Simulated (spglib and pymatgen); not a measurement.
Space group R-3c, hexagonal axes (No. 167); a = 14.814 Å, b = 14.814 Å, c = 10.663 Å, α = 90.00°, β = 90.00°, γ = 120.00°

```csv
atom,site,symmetry,x,y,z
Rb,18e,.2,0.4543,0.4543,0.2500
Te,6b,-3.,0.0000,0.0000,0.0000
H,36f,1,0.1423,0.0833,0.1563
Cl,18e,.2,0.2326,0.2326,0.2500
O,36f,1,0.1193,0.0211,0.1009
```

Primitive lattice vectors (Å):
```
 7.4068   4.2763   3.5544
-7.4068   4.2763   3.5544
 0.0000  -8.5527   3.5544
```

### Question
Give the reciprocal lattice vectors (with 2π) and the volume of the Brillouin zone.

### Answer
rows in 1/Å:
```
 0.4241   0.2449   0.5892
-0.4241   0.2449   0.5892
 0.0000  -0.4898   0.5892
```

Zone volume 0.3672 Å⁻³.

### Question
Reduce the Γ-centred 4×4×4 Monkhorst–Pack mesh by symmetry and time reversal: how many points are left?

### Answer
13 of 64.

The structure is the DFT-relaxed one (GGA, GGA+U or r2SCAN) of Materials Project entry mp-1197714. Analysis: spglib and pymatgen, 0.01 Å.
